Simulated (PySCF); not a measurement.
C₂H₃ClO₂Si, SMILES Cl[SiH]1OC=CO1.

Geometry optimised at B3LYP-D3(BJ)/def2-SVP. The structure was generated by enumeration, and PubChem lists no compound with its InChIKey, so it may never have been made.

Method: TDA-B3LYP/def2-SVPD run with PySCF.

Vertical excitations. Isolated molecule, no solvent. State labels are in the subgroup Cs.

Task: Estimate the UV-visible absorptions. (The exact figures need the calculation; the answer reports its results.)

Result: 
```csv
state,symmetry,energy (eV),λ (nm),f,main pairs
S1,A",5.36,231,0.000,HOMO→LUMO 100 %
S2,A',5.72,217,0.028,HOMO→LUMO+1 92 %
S3,A',5.86,212,0.017,HOMO→LUMO+3 91 %
S4,A',6.51,190,0.022,"HOMO→LUMO+4 56 %, HOMO→LUMO+5 41 %"
S5,A',6.70,185,0.016,"HOMO→LUMO+5 58 %, HOMO→LUMO+4 38 %"
S6,A",6.88,180,0.158,HOMO→LUMO+2 85 %
S7,A",7.04,176,0.006,HOMO→LUMO+6 96 %
S8,A',7.41,167,0.004,HOMO→LUMO+7 90 %
S9,A',7.77,160,0.004,HOMO→LUMO+8 96 %
S10,A",8.02,155,0.005,"HOMO→LUMO+9 83 %, HOMO−1→LUMO 15 %"
T1,A",4.06,306,0,HOMO→LUMO+2 97 %
T2,A",5.24,237,0,HOMO→LUMO 99 %
T3,A',5.43,228,0,HOMO→LUMO+1 87 %
T4,A',5.74,216,0,HOMO→LUMO+3 84 %
```
Triplets are in the Tamm–Dancoff approximation.
